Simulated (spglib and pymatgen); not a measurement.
An unreduced description of a crystal follows.

```
CELL_PARAMETERS angstrom
     -4.68682     2.90469    13.46482
     -6.28851     0.65537     5.53113
      8.66354    -8.21730    -8.31408
ATOMIC_POSITIONS crystal
  Ag 0.46562 0.74895 0.97015
  I  0.20990 0.51611 0.22587
  I  0.72134 0.00467 0.22587
  I  0.20990 0.00467 0.71443
  I  0.20990 0.49323 0.71443
  I  0.72134 0.49323 0.22587
  I  0.72134 0.98179 0.71443
  Rb 0.21562 0.99895 0.22015
  Rb 0.71562 0.49895 0.72015
  Sc 0.96562 0.24895 0.47015
```

Question: Find the space group, the conventional cell and the occupied Wyckoff positions.

Answer: Cubic, point group m-3m, Pearson symbol cF40; the primitive cell holds 10 atoms. Sites, in one of the equivalent choices of origin:

Space group Fm-3m (No. 225); a = b = c = 11.8801 Å, α = β = γ = 90.00°

```json
[
 {"atom": "Rb", "site": "8c", "symmetry": "-43m", "x": "0.2500", "y": "0.2500", "z": "0.2500"},
 {"atom": "Sc", "site": "4a", "symmetry": "m-3m", "x": "0.0000", "y": "0.0000", "z": "0.0000"},
 {"atom": "Ag", "site": "4b", "symmetry": "m-3m", "x": "0.5000", "y": "0.5000", "z": "0.5000"},
 {"atom": "I", "site": "24e", "symmetry": "4m.m", "x": "0.0000", "y": "0.0000", "z": "0.2443"}
]
```

The structure is the DFT-relaxed one (GGA, GGA+U or r2SCAN) of Materials Project entry mp-1111799. Analysis: spglib and pymatgen, 0.01 Å.
